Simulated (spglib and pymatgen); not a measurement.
Total pair distribution g(r) of the ideal crystal, all pairs weighted alike, broadened by a Gaussian of σ = 0.08 Å:

```
r (Å) | g(r)
      2.0 |  0.00
      2.1 |  0.01
      2.2 | # 0.20
      2.3 | ########### 1.71
      2.4 | ############################## 4.75
      2.5 | ########################### 4.26
      2.6 | ######### 1.37
      2.7 | ############ 1.92
      2.8 | ############## 2.23
      2.9 | ######### 1.37
      3.0 | ##### 0.76
      3.1 | # 0.13
      3.2 |  0.01
      3.3 |  0.00
      3.4 |  0.00
      3.5 |  0.00
      3.6 |  0.01
      3.7 | # 0.19
      3.8 | ##### 0.74
      3.9 | ########## 1.63
      4.0 | ############### 2.33
      4.1 | ######### 1.47
      4.2 | ## 0.35
      4.3 |  0.02
      4.4 |  0.06
      4.5 | ###### 0.89
      4.6 | ###################### 3.46
      4.7 | ######################### 3.89
      4.8 | ############## 2.15
      4.9 | ########## 1.63
      5.0 | #### 0.63
      5.1 |  0.08
      5.2 |  0.00
      5.3 |  0.01
      5.4 | # 0.10
      5.5 | ## 0.31
      5.6 | ### 0.45
      5.7 | #### 0.57
      5.8 | ## 0.25
      5.9 | ## 0.26
      6.0 | ###### 0.99
```

### Question
To which candidate does the pair distribution belong?
(A) AlNi3, P6₃/mmc (No. 194), a = b = 5.0091 Å, c = 4.0403 Å, α = β = 90.00°, γ = 120.00°
(B) FeNi3, I4/mmm (No. 139), a = b = 3.5340 Å, c = 7.0792 Å, α = β = γ = 90.00°
(C) Lu3Al, Pm-3m (No. 221), a = b = c = 4.6265 Å, α = β = γ = 90.00°
(D) AlNi2, P-3m1 (No. 164), a = b = 3.9740 Å, c = 4.9043 Å, α = β = 90.00°, γ = 120.00°

### Answer
D, AlNi2, P-3m1 (No. 164), a = b = 3.9740 Å, c = 4.9043 Å, α = β = 90.00°, γ = 120.00°

Other candidates: AlNi3, DFT-relaxed, Materials Project mp-1183232; FeNi3, DFT-relaxed, Materials Project mp-1007855; Lu3Al, DFT-relaxed, Materials Project mp-1185427.

Coordinates from mp-1025044 of the Materials Project (computed, not measured). (spglib and pymatgen; tolerance 0.01 Å.)
